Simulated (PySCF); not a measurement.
Gas-phase reaction: 2 SnBr4 + F2 + 3 H2 ⇌ 2 SnH3F + 4 Br2

Method: PySCF energies (xtb for GFN2) plus ideal-gas RRHO corrections (1 bar). † marks an energy on the PBE0/def2-TZVP geometry and frequencies; other levels use their own. CCSD(T) freezes the core. All species are closed-shell singlets. Sn: scalar-relativistic def2 core potential, no spin-orbit coupling. Br: all electrons, no relativistic terms. SnH3F: computed as isolated molecules; such fragments, hydroxides, amides, oligomers or adducts are transient or little studied in the gas. CCSD(T) isn't extrapolated to the basis-set limit. The harmonic model lacks anharmonicity and excited electronic states, which grow with temperature; levels with a mode under 35 cm⁻¹ are left out. Soft modes under 120 cm⁻¹ make the harmonic entropy rough for SnBr4.

ΔH° and ΔS° at 298 K: BLYP/def2-TZVP† 381 kJ, 87 J/K; CCSD(T)/def2-SVP† 501 kJ, 87 J/K; GFN2-xTB 319 kJ, 59 J/K; HF/def2-TZVP† 429 kJ, 87 J/K.

Task: With the heat capacities included, give log10 K (1 bar) at 600, 800, 1000, 1400, 2000 K from BLYP/def2-TZVP†, CCSD(T)/def2-SVP†, GFN2-xTB, HF/def2-TZVP†.

Result: 
```csv
T (K),BLYP/def2-TZVP†,CCSD(T)/def2-SVP†,GFN2-xTB,HF/def2-TZVP†
600,-29.1,-39.6,-25.1,-33.3
800,-21.2,-29.0,-18.5,-24.3
1000,-16.4,-22.7,-14.5,-18.9
1400,-11.0,-15.5,-10.0,-12.8
2000,-7.0,-10.1,-6.5,-8.2
```
